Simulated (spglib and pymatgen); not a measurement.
# HoCoSi2 in Cmcm

Space group Cmcm (No. 63); a = 3.989 Å, b = 16.178 Å, c = 3.935 Å, α = β = γ = 90.00°

```csv
atom,site,symmetry,x,y,z
Ho,4c,m2m,0.0000,0.1084,0.7500
Co,4c,m2m,0.0000,0.6786,0.2500
Si,4c,m2m,0.0000,0.2502,0.2500
Si,4c,m2m,0.0000,0.5429,0.2500
```

**Question.** Describe the stacking of atomic layers parallel to (100) and the surface mesh of an ideal cut.

**Answer.** Surface mesh 3.935 Å × 16.178 Å, angle 90.0°, area 63.65 Å². The stacking repeats (up to a lateral shift) every 1.994 Å. Layers (atoms within 0.1 Å grouped), per mesh:

```json
[
 {"layer": "1", "height (Å)": "0.00", "atoms": "Co2 Ho2 Si4", "gap to next (Å)": "1.99"}
]
```

Coordinates from mp-8743 of the Materials Project (computed, not measured). Worked out with spglib and pymatgen to 0.01 Å.
